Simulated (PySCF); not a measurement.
Gas-phase reaction: BClF + 2 Cl → BCl3 + F

Method: PySCF energies plus ideal-gas RRHO corrections (1 bar). The comparison is the NASA 1993 polynomial table, which mixes measured and estimated data. After a fit of one offset per element over all species, the range-separated, M06-2X, PBE0/def2-QZVP and CCSD(T)/def2-TZVPP enthalpies, where run, lie to one side of the table for BClF (+50 kJ/mol): a fault of the table's entry, another state or a shared error of the levels is possible; this was not checked at source. † marks an energy on the PBE0/def2-TZVP geometry and frequencies. Open shells (unrestricted): BClF (multiplicity 2), Cl (multiplicity 2), F (multiplicity 2); the rest are closed-shell singlets. Spin-orbit splitting is ignored; it lowers the true energy and changes the entropy of Cl, F. For this reaction the table lies outside the span of B3LYP, CCSD(T), M06-2X, MP2, PBE0, r2SCAN, ωB97M-V, ωB97X-V in their largest bases here; which side is off was not settled. The table's entry may be an old estimate for BClF (not checked at source).

PBE0/def2-SVP† gives ΔH°(298 K) = -320.9 kJ.

What does HF/def2-TZVP† give, and where does the table lie?

HF/def2-TZVP†: -219.0 kJ. Table: -252.4 kJ.
